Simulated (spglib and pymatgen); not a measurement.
```cif
data_B8Co4Fe16P4
_chemical_formula_sum 'Fe16 Co4 B8 P4'
_space_group_name_H-M_alt 'I4/mcm'
_space_group_IT_number 140
_space_group_name_Hall '-I 4 2c'
_cell_length_a 5.35167
_cell_length_b 5.35167
_cell_length_c 10.46413
_cell_angle_alpha 90.000
_cell_angle_beta 90.000
_cell_angle_gamma 90.000
loop_
_atom_site_label
_atom_site_type_symbol
_atom_site_symmetry_multiplicity
_atom_site_Wyckoff_symbol
_atom_site_fract_x
_atom_site_fract_y
_atom_site_fract_z
_atom_site_occupancy
Fe1 Fe 16 l 0.33116 0.16884 0.14033 1
Co1 Co 4 c 0.00000 0.00000 0.00000 1
B1 B 8 h 0.12126 0.37874 0.00000 1
P1 P 4 a 0.00000 0.00000 0.25000 1
```

Problem. List the strongest reflections for Cu Kα radiation (λ = 1.54184 Å).

Solution. Simulated powder pattern, Cu Kα, λ = 1.54184 Å (kinematic, ideal powder, no thermal factors, no anomalous dispersion; the 30 strongest lines at most, above 1 %, up to 2θ = 90°):

| 2θ (°) | d (Å) | I/Imax (%) | hkl |
|---|---|---|---|
| 23.51 | 3.784 | 4.6 | (110) |
| 29.12 | 3.066 | 7.3 | (112) |
| 33.49 | 2.676 | 2.1 | (200) |
| 34.28 | 2.616 | 13 | (004) |
| 37.76 | 2.382 | 11 | (202) |
| 38.59 | 2.333 | 64 | (211) |
| 41.99 | 2.152 | 46 | (114) |
| 45.99 | 1.973 | 100 | (213) |
| 48.09 | 1.892 | 20 | (220) |
| 48.68 | 1.871 | 67 | (204) |
| 52.47 | 1.744 | 9.3 | (006) |
| 54.20 | 1.692 | 50 | (310) |
| 58.59 | 1.575 | 6.5 | (215) |
| 72.23 | 1.308 | 8.1 | (008) |
| 73.52 | 1.288 | 11 | (411) |
| 73.91 | 1.282 | 1.7 | (226) |
| 74.90 | 1.268 | 20 | (217) |
| 75.35 | 1.261 | 4.0 | (330) |
| 77.90 | 1.226 | 1.6 | (332) |
| 78.65 | 1.216 | 17 | (413) |
| 78.80 | 1.215 | 6.4 | (316) |
| 80.21 | 1.197 | 6.9 | (420) |
| 80.66 | 1.191 | 9.7 | (404) |
| 85.45 | 1.136 | 24 | (334) |
| 88.68 | 1.103 | 1.4 | (415) |

Coordinates from mp-1105426 of the Materials Project (computed, not measured). Worked out with spglib and pymatgen to 0.01 Å.
